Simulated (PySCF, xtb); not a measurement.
FH5O2Si2. Atoms are numbered in the order given.

```xyz
10

O      1.8171    -0.1417    -1.3904
Si     0.2884    -0.4700    -0.8908
F      0.2681    -1.8097     0.0279
O     -0.3031     0.7371     0.0523
Si    -1.1607     1.0764     1.4425
H      2.4561     0.1739    -0.7402
H     -0.5301    -0.7018    -2.0873
H     -2.3894     0.2363     1.5108
H     -1.5362     2.5143     1.4074
H     -0.3141     0.8109     2.6393
```

Geometry optimised at B3LYP-D3(BJ)/def2-SVP. The structure was generated by enumeration; whether it is a known compound was not checked. One conformer was computed; it need not be the lowest.

The numbers are results of C-PCM-M06-2X/def2-SVP (PySCF), not measurements.

The values are the electrostatic part of the solvation free energy, E(continuum) − E(gas) at the gas-phase geometry, in a cavity of scaled van der Waals radii (PySCF's table); cavitation and dispersion terms are not included. In vacuum the orbital gap is 11.82 eV. The dipole moment in vacuum is 1.54 D.

| solvent | ε | ΔG(elec) (kcal/mol) | dipole (D) | gap (eV) |
|---|---|---|---|---|
| water | 78.36 | -4.9 | 1.80 | 11.87 |
| chloroform | 4.71 | -3.9 | 1.74 | 11.86 |
| chlorobenzene | 5.70 | -4.1 | 1.75 | 11.86 |

For comparison, GFN2-xTB/ALPB(water) (xtb, at the GFN2-xTB geometry, all terms of that model) gives -3.2 kcal/mol.
